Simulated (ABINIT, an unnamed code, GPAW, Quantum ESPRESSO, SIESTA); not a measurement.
## CaZn (P1, 2 atoms in the cell) computed with different codes at matched settings

Self-consistent single point.

```
CaZn
1.0
    1.95899     1.13102     4.29705
   -1.95899     1.13102     4.29705
    0.00000    -2.26205     4.29705
Ca Zn
1 1
Direct
  0.99643   0.99747   0.99423
  0.50357   0.50253   0.50577
```

Shared settings, as the unnamed code writes them: kpoints.mp_grid.grid = 3 3 3; scf.occupations.method = gaussian; scf.occupations.width = 0.2 eV. Potentials and cutoffs stand in the table.

| code | model | pressure (GPa) | largest force (eV/Å) | cutoff |
|---|---|---|---|---|
| unnamed code | PBEsol, PAW files made with PBE | -0.96 | 0.256 | default |
| ABINIT | PBEsol, PAW (JTH v2.0 PBE PAW, files made for PBE) | -1.01 | 0.255 | 816 eV |
| GPAW | PBEsol, GPAW PAW datasets PBEsol (made by gpaw-setup) | -0.82 | 0.262 | 800 eV |
| Quantum ESPRESSO | PBEsol, GBRV 1.5 ultrasoft (PBESOL) pseudopotentials | -1.17 | 0.255 | 50 Ry |
| SIESTA | GGA PBEsol, numerical atomic orbitals DZP, PseudoDojo PBEsol standard norm-conserving potentials (rewritten from UPF to PSML) | 2.34 | 0.487 | grid 350 Ry |

The spread over the programs that give each value: pressure within 3.51 GPa; largest force within 0.232 eV/Å.

SIESTA uses small atom-centred bases, whose incompleteness enters pressures, forces and empty levels differently from a plane-wave cutoff. The unnamed code's pressure is given at a fixed set of plane waves, as the other plane-wave codes print theirs. In the pressure, SIESTA (by 3.33) lies more than 1 GPa from the median of the plane-wave programs. In the force vectors, SIESTA (by 0.232) lies more than 0.08 eV/Å from the median of the plane-wave programs.

On the base mesh (7 7 7) the same programs gave: the unnamed code pressure -1.26 GPa; Quantum ESPRESSO pressure -1.47 GPa; ABINIT pressure -1.31 GPa; GPAW pressure -1.12 GPa; SIESTA pressure 2.43 GPa.

The values differ from the base mesh's, so the mesh still matters here: the table compares the programs at equal settings.

The starting cell comes from a database of computed structures (which also holds hypothetical and non-ambient phases and stackings), without a prior relaxation at this level. Its atoms were displaced at random from the sites of space group no. 166.

Left out of this page: CP2K (on another mesh); Elk and FLEUR (not drawn, or without a comparable value).

Keys are those of the unnamed code.
